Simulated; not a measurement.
Space group P6₃/mmc (No. 194); a = 3.575 Å, b = 3.575 Å, c = 14.231 Å, α = 90.00°, β = 90.00°, γ = 120.00°

```
atom  site  symmetry       x       y       z
----  ----  --------  ------  ------  ------
Zr      2c      -6m2  0.3333  0.6667  0.2500
S       4f       3m.  0.6667  0.3333  0.1396
```

In the conventional cell, repeated periodically, the S atom at (0.6667, 0.3333, 0.1396) of the first cell is removed; no atom relaxes.

Task: Give the symmetry of the changed crystal and its independent sites.

Result: Trigonal, point group 3m (order 6, from 24), Pearson symbol hP5. Geometry alone; nothing is said of energy. Sites in one of the equivalent settings:

Space group P3m1 (No. 156); a = 3.575 Å, b = 3.575 Å, c = 14.231 Å, α = 90.00°, β = 90.00°, γ = 120.00°

```
atom  site  symmetry       x       y       z
----  ----  --------  ------  ------  ------
Zr      1b       3m.  0.3333  0.6667  0.2500
Zr      1c       3m.  0.6667  0.3333  0.7500
S       1b       3m.  0.3333  0.6667  0.6396
S       1c       3m.  0.6667  0.3333  0.3604
S       1b       3m.  0.3333  0.6667  0.8604
```

The structure was relaxed: PBE, not spin-polarised, no dispersion term. These elements were put into this structure type; it need not be a real phase. (spglib and pymatgen; tolerance 0.01 Å.)
